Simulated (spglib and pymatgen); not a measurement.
**Sr3Sc2Cu2S2O5: a form to analyse**

```
CELL_PARAMETERS angstrom
     -2.04815     2.04815    13.07918
      2.04815    -2.04815    13.07918
      2.04815     2.04815   -13.07918
ATOMIC_POSITIONS crystal
  Sr 0.50000 0.50000 0.00000
  Sr 0.64488 0.64488 0.00000
  Sr 0.35512 0.35512 0.00000
  Sc 0.92371 0.92371 0.00000
  Sc 0.07629 0.07629 0.00000
  Cu 0.75000 0.25000 0.50000
  Cu 0.25000 0.75000 0.50000
  S  0.80082 0.80082 0.00000
  S  0.19918 0.19918 0.00000
  O  0.00000 0.00000 0.00000
  O  0.91328 0.41328 0.50000
  O  0.08672 0.58672 0.50000
  O  0.41328 0.91328 0.50000
  O  0.58672 0.08672 0.50000
```

Q: Give it as an XYZ file.

A: 
```xyz
14
Lattice="-2.0482 2.0482 13.0792 2.0482 -2.0482 13.0792 2.0482 2.0482 -13.0792" Properties=species:S:1:pos:R:3 pbc="T T T"
Sr     0.0000     0.0000    13.0792
Sr     0.0000     0.0000    16.8690
Sr     0.0000     0.0000     9.2894
Sc     0.0000     0.0000    24.1627
Sc     0.0000     0.0000     1.9956
Cu     0.0000     2.0482     6.5396
Cu     2.0482     0.0000     6.5396
S      0.0000     0.0000    20.9481
S      0.0000     0.0000     5.2102
O      0.0000     0.0000     0.0000
O      0.0000     2.0482    10.8107
O      2.0482     0.0000     2.2685
O      2.0482     0.0000    10.8107
O      0.0000     2.0482     2.2685
```

Coordinates from mp-15900 of the Materials Project (computed, not measured). Analysis: spglib and pymatgen, 0.01 Å.
